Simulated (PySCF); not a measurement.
Gas-phase reaction: 5 SnHCl + HCl → 2 SnCl₃ + 3 SnH₂

Computed with PySCF and rigid-rotor harmonic-oscillator thermochemistry at 1 bar. † marks an energy on the PBE0/def2-TZVP geometry and frequencies. MP2 and CCSD(T) freeze the core. Open shells (unrestricted): SnCl₃ (multiplicity 2); the rest are closed-shell singlets. Sn: scalar-relativistic def2 core potential, no spin-orbit coupling. SnHCl, SnCl₃, SnH₂: computed as isolated molecules; such fragments, hydroxides, amides, oligomers or adducts are transient or little studied in the gas. MP2 isn't extrapolated to the basis-set limit. CCSD(T) isn't extrapolated to the basis-set limit.

CCSD(T)/def2-SVP† gives ΔH°(298 K) = 141 kJ.

Q: What do HF/def2-TZVP†, PBE/def2-TZVP†, MP2/def2-TZVPP† give?

A: HF/def2-TZVP†: 124 kJ; PBE/def2-TZVP†: 168 kJ; MP2/def2-TZVPP†: 182 kJ. For scale, ΔH°(298 K) is 141 kJ at this level, 158 kJ at ωB97M-V/def2-TZVP†, and runs from 122 to 246 kJ over the 17 levels computed.
